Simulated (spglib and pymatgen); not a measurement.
Be$_{17}$Nb$_{2}$ in R-3m

Space group R-3m, hexagonal axes (No. 166); a = b = 7.381 Å, c = 10.745 Å, α = β = 90.00°, γ = 120.00°

```json
[
 {"atom": "Be", "site": "6c", "symmetry": "3m", "x": "0.0000", "y": "0.0000", "z": "0.4012"},
 {"atom": "Be", "site": "9e", "symmetry": ".2/m", "x": "0.0000", "y": "0.5000", "z": "0.0000"},
 {"atom": "Be", "site": "18g", "symmetry": ".2", "x": "0.2947", "y": "0.2947", "z": "0.5000"},
 {"atom": "Be", "site": "18h", "symmetry": ".m", "x": "0.3280", "y": "0.1640", "z": "0.0111"},
 {"atom": "Nb", "site": "6c", "symmetry": "3m", "x": "0.0000", "y": "0.0000", "z": "0.1604"}
]
```

Question: Decompose the zone-centre vibrations into irreducible representations and say which are IR or Raman active.

Answer: Point group -3m, 19 atoms in the primitive cell, 57 modes. Γ = 5A1g + 3A2g + 8Eg + 3A1u + 8A2u + 11Eu. Acoustic: A2u + Eu. IR active: 7A2u + 10Eu. Raman active: 5A1g + 8Eg. Silent: 3A2g + 3A1u. (Labels as in phonopy's character tables, standard setting.)

Question: State what symmetry allows for the dielectric, piezoelectric and elastic tensors.

Answer: 
| Quantity | Value |
|---|---|
| Point group | -3m |
| Centre of inversion | yes |
| Chiral (Sohncke) group | no |
| Spontaneous polarisation | forbidden |
| Dielectric tensor | 2 independent; non-zero ε11, ε22, ε33 |
| Piezoelectric tensor | all zero |
| Elastic tensor | 6 independent; non-zero C11, C12, C13, C14, C22, C23, C24, C33, C44, C55, C56, C66 |

(Cartesian frame: a along x, b in the xy plane; Voigt indices.)

The structure is the DFT-relaxed one (GGA, GGA+U or r2SCAN) of Materials Project entry mp-30441. Worked out with spglib and pymatgen to 0.01 Å.
